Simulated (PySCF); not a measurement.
Gas-phase reaction: Au2 → 2 Au

Method: PySCF energies plus ideal-gas RRHO corrections (1 bar). † marks an energy on the PBE0/def2-TZVP geometry and frequencies; other levels use their own. Open shells (unrestricted): Au (multiplicity 2); the rest are closed-shell singlets. B3LYP is the form with VWN-RPA correlation. Au: scalar-relativistic def2 core potential, no spin-orbit coupling.

PBE0/def2-TZVP gives ΔH°(298 K) = 193 kJ.

### Question
What do PBE0/def2-QZVP†, ωB97X-V/def2-TZVP†, B3LYP/def2-TZVP† give?

### Answer
PBE0/def2-QZVP†: 199 kJ; ωB97X-V/def2-TZVP†: 183 kJ; B3LYP/def2-TZVP†: 186 kJ. For scale, ΔH°(298 K) is 193 kJ at this level, 183 kJ at ωB97M-V/def2-TZVP†, and runs from 68 to 371 kJ over the 18 levels computed († marks an energy on the PBE0/def2-TZVP geometry).
